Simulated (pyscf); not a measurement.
Structures and frequencies: ωB97X-D3(BJ)/def2-SVP in PySCF.

Task: For the elementary gas-phase step F–Nb(F)(F)(F)–F + H₃C–Si(CH₃)(CH₃)–Cl → F–Nb(F)(F)(F)–Cl + H₃C–Si(CH₃)(CH₃)–F (singlet surface; F–Nb, Cl–Si broken, Cl–Nb, F–Si formed), what barrier and reaction energy does ωB97M-D3(BJ)/def2-TZVP give, measured from the separated reactants?

Result: ΔE‡ = 9.9 kcal/mol, ΔE = -1.9 kcal/mol. Zero-point energy shifts the barrier by +0.6 kcal/mol. It is a four-centre exchange, with an imaginary mode of 192i cm⁻¹. On the reactant side the descent ends in an adduct with a Cl–Nb contact, 14.2 kcal/mol under the separated species and 20.4 kcal/mol under the saddle at ωB97X-D3(BJ)/def2-TZVP. On the product side the descent ends in an adduct with a F–Nb contact (not fully relaxed), 15.3 kcal/mol under the separated species and 24.3 kcal/mol under the saddle at ωB97X-D3(BJ)/def2-TZVP. What is counted as formed (Cl–Nb) is already present as a longer contact in the reactant adduct; forming that adduct is a step of its own. What is counted as broken (F–Nb) persists as a longer contact in the product adduct; parting that adduct is a step of its own. At ωB97X-D3(BJ)/def2-TZVP the barrier from the zero used here is 6.2 kcal/mol. One saddle was located; it need not be the lowest between these sides. Elements past Kr carry the def2 core potentials, without spin-orbit coupling.
